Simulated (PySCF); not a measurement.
Computed shifts of a molecule C3H11ClSi2, KT2/pcSseg-1 (PySCF), GIAO, gas phase, atoms alike by connectivity averaged where their shifts nearly agree, in ppm (number of nuclei): ¹³C: 19.4 (1), 10.1 (1), 4.3 (1). ²⁹Si: 38.3 (1), -106.6 (1). ¹H: 3.76 (3), 1.48 (3), 1.35 (1), 1.03 (1), 0.85 (3). References: ¹³C against TMS (σ = 185.1 ppm); ²⁹Si against TMS (σ = 361.9 ppm); ³⁵Cl against HCl (σ = 945.4 ppm); ¹H against TMS (σ = 31.47 ppm), references at their B3LYP-D3(BJ)/def2-TZVP geometries, non-relativistic (without spin–orbit terms, shifts of atoms bonded to Cl or Br come out too high). Geometry: r2SCAN-D4/def2-SVP. Other conformers were not sampled.

Task: Which structure fits?
(A) CC[SiH2]C[SiH2]Cl
(B) CC(C)[SiH2][SiH2]Cl
(C) C[Si@H](Cl)CC[SiH3]
(D) CC[Si@@](C)([SiH3])Cl

Result: D, CC[Si@@](C)([SiH3])Cl
